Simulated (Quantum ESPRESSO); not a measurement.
Field gradients of Ba(MgP)2 from the PAW reconstruction of the field gradient on a scalar-relativistic PBE ground state (a modified build of Quantum ESPRESSO, JTH datasets). The input of pw.x:

```
&CONTROL
  calculation = 'scf'
  prefix = 'x'
  pseudo_dir = './pseudo'
  outdir = './out'
  tprnfor = .true.
/
&SYSTEM
  ibrav = 0
  nat = 5
  ntyp = 3
  ecutwfc = 40
  ecutrho = 160
  occupations = 'fixed'
  nbnd = 24
/
&ELECTRONS
  conv_thr = 1e-11
/
ATOMIC_SPECIES
Ba 137.327 Ba.GGA_PBE-JTH.UPF
Mg 24.305 Mg.GGA_PBE-JTH.UPF
P 30.974 P.GGA_PBE-JTH.UPF
CELL_PARAMETERS angstrom
    4.374280171791     0.000000000000     0.000000000000
   -2.187140085895     3.788237752041     0.000000000000
    0.000000000000     0.000000000000     7.626690000000
ATOMIC_POSITIONS crystal
Ba     0.000000000000     0.000000000000     0.000000000000
Mg     0.666666666667     0.333333333333     0.378140000000
Mg     0.333333333333     0.666666666667     0.621860000000
P      0.666666666667     0.333333333333     0.721250000000
P      0.333333333333     0.666666666667     0.278750000000
K_POINTS automatic
6 6 3 0 0 0
```
The cell comes from the Materials Project (a computed structure). It is Ba(MgP)2 in P-3m1; whether this form has been observed was not checked. Stability against distortions was not tested. Forces on the atoms reach 0.17 eV/Å at this level.

Vzz is the sum of three terms, each taken along its main axis: the smooth valence density, the ions (nucleus and frozen core) with the augmentation charges of all other spheres, and the all-electron minus smooth density in the atom's own sphere. The split hangs on the datasets.  Cores are frozen. Ba, P had no test against all-electron runs. Spin–orbit coupling is left out, a limit on Ba.

```csv
site,smooth valence density,ions and other spheres,own sphere,Vzz (a.u.)
Ba (atom 1),0.028,-0.035,…,…
"P (atoms 4, 5)",-0.024,0.023,…,…
```

**Question.** What belongs in the gaps?

**Answer.** 
- Ba (atom 1), own sphere: -0.562
- Ba (atom 1), Vzz (a.u.): -0.570
- P (atoms 4, 5), own sphere: -0.026
- P (atoms 4, 5), Vzz (a.u.): -0.027
